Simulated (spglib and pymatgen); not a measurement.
## Hf4FeP structure problem

Input:

```
Hf4FeP
1.0
    6.22249     0.00000     0.00000
    0.00000     6.22249     0.00000
    0.00000     0.00000     5.59703
Hf Fe P
8 2 2
Cartesian
  4.19757   1.00929   2.79852
  2.02492   5.21320   2.79852
  5.21320   4.19757   2.79852
  1.00929   2.02492   2.79852
  4.19757   5.21320   0.00000
  2.02492   1.00929   0.00000
  5.21320   2.02492   0.00000
  1.00929   4.19757   0.00000
  0.00000   0.00000   1.39926
  0.00000   0.00000   4.19777
  3.11124   3.11124   1.39926
  3.11124   3.11124   4.19777
```

Task: Find the space group, the conventional cell and the occupied Wyckoff positions.

Result: Tetragonal, point group 4/mmm, Pearson symbol tP12; the primitive cell holds 12 atoms. Sites, in one of the equivalent choices of origin:

Space group P4/mcc (No. 124); a = b = 6.222 Å, c = 5.597 Å, α = β = γ = 90.00°

| atom | site | symmetry | x | y | z |
|---|---|---|---|---|---|
| Hf | 8m | m.. | 0.3254 | 0.1622 | 0.0000 |
| Fe | 2a | 422 | 0.0000 | 0.0000 | 0.2500 |
| P | 2c | 422 | 0.5000 | 0.5000 | 0.2500 |

The structure is the DFT-relaxed one (GGA, GGA+U or r2SCAN) of Materials Project entry mp-1102664. Worked out with spglib and pymatgen to 0.01 Å.
